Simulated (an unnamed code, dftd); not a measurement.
Reaction: H3BSeO (SMILES OB[SeH]) → H2BO (SMILES O[BH], doublet) + HSe (SMILES [SeH], doublet) (the B-Se bond breaks)
Each species at its own B3LYP-D3(BJ)/def2-TZVP minimum (unnamed code), one conformer.

Quantity: bond dissociation energy (electronic), in kcal/mol. UHF or UKS for unpaired electrons; spin-orbit terms are left out. Cores are frozen in correlated methods (noble-gas shells, and filled d and f shells in the p block). No relativity. CBS(X,Y): correlation extrapolated as X^-3, Hartree-Fock from the larger set (Q,5: extrapolated as (X+1)exp(-9√X)). A bracket is a step between two methods taken in the basis named. Double hybrids freeze cores in their MP2 part.

```tsv
level	program	bond dissociation energy (kcal/mol)	difference against the last row
HF/cc-pVDZ	unnamed code	70.6	-28.0
HF/cc-pVTZ	unnamed code	69.3	-29.3
HF/cc-pV5Z	unnamed code	69.1	-29.5
B3LYP-D3(BJ)/def2-TZVPD	unnamed code + dftd3	95.3	-3.3
B3LYP-D4/def2-TZVPD	unnamed code + dftd4	95.1	-3.5
B2GP-PLYP/def2-TZVPD	unnamed code	95.6	-3.0
CCSD/CBS(cc-pVTZ,cc-pVQZ)	unnamed code	95.7	-2.9
CCSDT(Q)/cc-pVDZ	unnamed code	93.4	-5.2
CCSDT(Q)/cc-pVTZ	unnamed code	95.9	-2.7
CCSD(T)/CBS(cc-pVQZ,cc-pV5Z) + [CCSDT(Q) - CCSD(T)]/cc-pVDZ	unnamed code	98.7	0.1
CCSD(T)/CBS(cc-pVQZ,cc-pV5Z) + [CCSDT(Q) - CCSD(T)]/cc-pVTZ	unnamed code	98.6	0.0
```
